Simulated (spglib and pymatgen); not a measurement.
**LaErAl$_{4}$: one structure**

Here is the system:

```
CELL_PARAMETERS angstrom
      0.00000     3.99676     3.99676
      3.99676     0.00000     3.99676
      3.99676     3.99676     0.00000
ATOMIC_POSITIONS crystal
  La 0.00000 0.00000 0.00000
  Er 0.25000 0.25000 0.25000
  Al 0.62495 0.12515 0.62495
  Al 0.62495 0.62495 0.12515
  Al 0.62495 0.62495 0.62495
  Al 0.12515 0.62495 0.62495
```

Problem. Reduce this cell to its standard setting and name the space group.

Solution. Cubic, point group -43m, Pearson symbol cF24; the primitive cell holds 6 atoms. Sites, in one of the equivalent choices of origin:

Space group F-43m (No. 216); a = 7.9935 Å, b = 7.9935 Å, c = 7.9935 Å, α = 90.00°, β = 90.00°, γ = 90.00°

| atom | site | symmetry | x | y | z |
|---|---|---|---|---|---|
| La | 4a | -43m | 0.0000 | 0.0000 | 0.0000 |
| Er | 4d | -43m | 0.7500 | 0.7500 | 0.7500 |
| Al | 16e | .3m | 0.3750 | 0.3750 | 0.3750 |

The structure is the DFT-relaxed one (GGA, GGA+U or r2SCAN) of Materials Project entry mp-1222875. Worked out with spglib and pymatgen to 0.01 Å.
